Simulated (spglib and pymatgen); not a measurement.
```
CELL_PARAMETERS angstrom
      5.32805     0.00000     0.00000
      0.00000     5.32805     0.00000
      0.00000     0.00000     5.32805
ATOMIC_POSITIONS crystal
  Nb 0.00000 0.75000 0.50000
  Nb 0.00000 0.25000 0.50000
  Nb 0.75000 0.50000 0.00000
  Nb 0.25000 0.50000 0.00000
  Nb 0.50000 0.00000 0.75000
  Nb 0.50000 0.00000 0.25000
  In 0.00000 0.00000 0.00000
  In 0.50000 0.50000 0.50000
```

Compute the reciprocal basis b1, b2, b3 (a_i·b_j = 2π δ_ij).

rows in 1/Å:
```
1.1793  0.0000  0.0000
0.0000  1.1793  0.0000
0.0000  0.0000  1.1793
```

Zone volume 1.640 Å⁻³.

How many irreducible k-points remain of a Γ-centred 4×4×4 mesh, with time reversal?

10 of 64.

Structure: Materials Project mp-22060, relaxed with DFT. By spglib and pymatgen, symprec 0.01 Å.
